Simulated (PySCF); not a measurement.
Gas-phase reaction: Si₂N + NH₃ → H₂SiNH + SiN

Computed with PySCF and rigid-rotor harmonic-oscillator thermochemistry at 1 bar. † marks an energy on the PBE0/def2-TZVP geometry and frequencies; other levels use their own. Open shells (unrestricted): Si₂N (multiplicity 2), SiN (multiplicity 2); the rest are closed-shell singlets. Spin-orbit splitting is ignored; it lowers the true energy and changes the entropy of Si₂N. H₂SiNH: computed as isolated molecules; such fragments, hydroxides, amides, oligomers or adducts are transient or little studied in the gas.

```
level               ΔH°(298 K), kJ
------------------  --------------
BLYP/def2-TZVP†                285
PBE/def2-TZVP†                 [?]
PBE0/def2-QZVP†                [?]
PBE0/def2-SVP†                 328
PBE0/def2-TZVP                 [?]
r2SCAN/def2-TZVP†              294
ωB97X-V/def2-TZVP†             300
```

Q: What belongs in the gaps?

A: 
- PBE/def2-TZVP†, ΔH°(298 K), kJ: 297
- PBE0/def2-QZVP†, ΔH°(298 K), kJ: 320
- PBE0/def2-TZVP, ΔH°(298 K), kJ: 317
